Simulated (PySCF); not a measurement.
Gas-phase reaction: 3 HCN + NH₃ → 2 N₂ + C₃H₆ (cyclic)

Computed with PySCF and rigid-rotor harmonic-oscillator thermochemistry at 1 bar. 'Table' is the NASA 1993 thermochemical table (part measured, part estimated). † marks an energy on the PBE0/def2-TZVP geometry and frequencies; other levels use their own. 6-31G* has spherical d functions here. All species are closed-shell singlets. B3LYP is the form with VWN-RPA correlation.

```tsv
level	ΔH°(298 K), kJ
table	-305.8
B3LYP/6-31G*	-322.1
B3LYP/def2-TZVP†	…
HF/6-31G*	…
HF/def2-TZVP†	…
PBE/def2-SVP	-341.2
PBE0/def2-QZVP†	-326.0
```

Question: What belongs in the gaps?

Answer: 
- B3LYP/def2-TZVP†, ΔH°(298 K), kJ: -278.1
- HF/6-31G*, ΔH°(298 K), kJ: -345.7
- HF/def2-TZVP†, ΔH°(298 K), kJ: -317.1
